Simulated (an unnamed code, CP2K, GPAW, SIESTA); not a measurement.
One structure in several programs: FeN₂ (P1, 6 atoms in the cell)

Self-consistent single point.

```xyz
6
Lattice="3.8717 0.0000 0.0000 0.0000 4.6295 0.0000 0.0000 0.0000 2.5767" Properties=species:S:1:pos:R:3 pbc="T T T"
Fe     0.0610     0.0411     1.3556
Fe     1.9370     2.2819     0.0407
N      3.3219     1.8814     1.3058
N      0.6055     2.7344     1.2195
N      1.3208     0.4539     0.0104
N      2.4330     4.1810    -0.0671
```

Shared settings, as the unnamed code writes them: kpoints.mp_grid.grid = 5 4 7; scf.occupations.method = fermi_dirac; scf.occupations.width = 0.1 eV. Potentials and cutoffs stand in the table.

| code | model | pressure (GPa) | largest force (eV/Å) | cutoff |
|---|---|---|---|---|
| GPAW | PBEsol, GPAW PAW datasets PBEsol (made by gpaw-setup) | – | 3.796 | 950 eV |
| unnamed code | PBEsol, PAW files made with PBE | -14.50 | 3.490 | 420 eV |
| CP2K | PBEsol, GPW, DZVP-MOLOPT-SR-GTH basis, GTH-PBE potentials (GTH_POTENTIALS) | -11.51 | 3.299 | grid 600 Ry |
| SIESTA | GGA PBEsol, numerical atomic orbitals DZP, PseudoDojo PBEsol standard norm-conserving potentials (rewritten from UPF to PSML) | -12.03 | 3.254 | grid 400 Ry |

Size of the force on each atom (eV/Å): Sizes of forces hide their directions.

```csv
code,Fe1,Fe2,N3,N4,N5,N6
GPAW,3.221,1.277,2.526,3.383,3.796,1.186
unnamed code,2.992,1.204,2.331,3.112,3.490,1.037
CP2K,3.082,1.236,2.099,2.970,3.299,0.784
SIESTA,3.055,1.219,2.076,2.972,3.254,0.745
```

A dash marks a value that a program does not give, or that is left out as unsure.

On the unnamed code's run: spin polarisation is off, so a magnetic state, if there is one, cannot be reached.

The spread over the programs that give each value: pressure within 2.99 GPa; largest force within 0.542 eV/Å.

CP2K and SIESTA use small atom-centred bases, whose incompleteness enters pressures, forces and empty levels differently from a plane-wave cutoff. The unnamed code's pressure is given at a fixed set of plane waves, as the other plane-wave codes print theirs; with its correction for the finite basis it is -13.90 GPa (the shift of 0.60 GPa shows how far the cutoff is from converged). The pressure of GPAW is left out: its cutoff lies under the one at which its stress was checked.

The shared mesh is coarse (it stands for a supercell whose shortest vector is 18 Å), so the values are not converged in it.

The starting cell comes from a database of computed structures (which also holds hypothetical and non-ambient phases and stackings), without a prior relaxation at this level. Its atoms were displaced at random from the sites of space group no. 58.

Keys are those of the unnamed code.
